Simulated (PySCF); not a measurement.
Gas-phase reaction: 3 GeF₂ + 2 H₂ → 2 GeHF₃ + GeH₂

Energies from PySCF, thermal terms from the rigid-rotor harmonic-oscillator model, ideal gas at 1 bar. † marks an energy on the PBE0/def2-TZVP geometry and frequencies. MP2 and CCSD(T) freeze the core. All species are closed-shell singlets. Ge: all electrons, no relativistic terms. GeHF₃, GeH₂: computed as isolated molecules; such fragments, hydroxides, amides, oligomers or adducts are transient or little studied in the gas. MP2 isn't extrapolated to the basis-set limit. CCSD(T) isn't extrapolated to the basis-set limit.

MP2/def2-SVP† gives ΔH°(298 K) = -28 kJ.

Problem. What do PBE/def2-TZVP†, CCSD(T)/def2-TZVPP†, BLYP/def2-TZVP† give?

Solution. PBE/def2-TZVP†: 95 kJ; CCSD(T)/def2-TZVPP†: -4 kJ; BLYP/def2-TZVP†: 157 kJ. For scale, ΔH°(298 K) is -28 kJ at this level, 61 kJ at ωB97M-V/def2-TZVP†, and runs from -36 to 411 kJ over the 20 levels computed.
